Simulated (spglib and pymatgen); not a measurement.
# Dy$_{3}$Te$_{3}$N structure problem

Dy$_{3}$Te$_{3}$N: monoclinic, a = 8.0996 Å, b = 11.9604 Å, c = 8.6386 Å, α = 90.00°, β = 108.88°, γ = 90.00°.

Q: Compute d for (322) and (3 -2 0) and their interplanar angle.

A: d(322) = 1.817 Å, d(3 -2 0) = 2.349 Å, angle between normals 48.2°; both lie in the zone [2 3 -6].

Q: Compute d for (-1 2 1) and (3 3 -1) and their interplanar angle.

A: d(-1 2 1) = 4.489 Å, d(3 3 -1) = 2.235 Å, angle between normals 92.0°; both lie in the zone [-5 2 -9].

Q: Compute d for (013) and (3 -1 0) and their interplanar angle.

A: d(013) = 2.657 Å, d(3 -1 0) = 2.498 Å, angle between normals 74.8°; both lie in the zone [1 3 -1].

Coordinates from mp-1192365 of the Materials Project (computed, not measured). Analysis: spglib and pymatgen, 0.01 Å.
